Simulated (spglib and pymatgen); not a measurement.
**Si3Rh5: a form to analyse**

```
CELL_PARAMETERS angstrom
      5.35039     0.00000     0.00000
      0.00000    10.23432     0.00000
      0.00000     0.00000     3.86965
ATOMIC_POSITIONS crystal
  Si 0.09383 0.65562 0.50000
  Si 0.90617 0.34438 0.50000
  Si 0.59383 0.84438 0.50000
  Si 0.40617 0.15562 0.50000
  Si 0.50000 0.50000 0.00000
  Si 0.00000 0.00000 0.00000
  Rh 0.33348 0.39259 0.50000
  Rh 0.66652 0.60741 0.50000
  Rh 0.83348 0.10741 0.50000
  Rh 0.16652 0.89259 0.50000
  Rh 0.33966 0.71238 0.00000
  Rh 0.66034 0.28762 0.00000
  Rh 0.83966 0.78762 0.00000
  Rh 0.16034 0.21238 0.00000
  Rh 0.50000 0.00000 0.00000
  Rh 0.00000 0.50000 0.00000
```

Give the reciprocal lattice vectors (with 2π) and the volume of the Brillouin zone.

rows in 1/Å:
```
1.1743  0.0000  0.0000
0.0000  0.6139  0.0000
0.0000  0.0000  1.6237
```

Zone volume 1.171 Å⁻³.

Reduce the Γ-centred 6×4×9 Monkhorst–Pack mesh by symmetry and time reversal: how many points are left?

60 of 216.

The structure is the DFT-relaxed one (GGA, GGA+U or r2SCAN) of Materials Project entry mp-21012. Worked out with spglib and pymatgen to 0.01 Å.
